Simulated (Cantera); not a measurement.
Predominance diagram of Li at 1725 K against the partial pressures of O2 and F2 (log10, bar). Standard-state values (1 bar) from the NASA 1993 polynomials, evaluated with Cantera. Candidates: Li(l), LiF(l), Li2O(s). Only these pure phases compete in this equilibrium. Not in the tables: the peroxide.

```
log p(F2) \ log p(O2)
        columns: -17, -16, -15, -14, -13, -12, -11, -10, -9, -8, -7, -6, -5, -4, -3, -2, -1, 0, 1
      1  A A A A A A A A A A A A A A A A A A A
   -0.5  B B B B B B B B B B B B B B B B B B B
   -2.1  B B B B B B B B B B B B B B B B B B B
   -3.6  B B B B B B B B B B B B B B B B B B B
   -5.2  B B B B B B B B B B B B B B B B B B B
   -6.7  B B B B B B B B B B B B B B B B B B B
   -8.2  B B B B B B B B B B B B B B B B B B B
   -9.8  B B B B B B B B B B B B B B B B B B B
  -11.3  B B B B B B B B B B B B B B B B B B B
  -12.8  B B B B B B B B B B B B B B B B B B B
  -14.4  B B B B B B B B B B B B B B B B B B B
  -15.9  B B B B B B B B B B B B B B B B B B B
  -17.5  B B B B B B B B B B B B B B B B B C C
    -19  B B B B B B B B B B B B B B C C C C C
```

A: out of reach (another gas would pass 10 bar, or a non-metal would condense); B: LiF(l); C: Li2O(s).
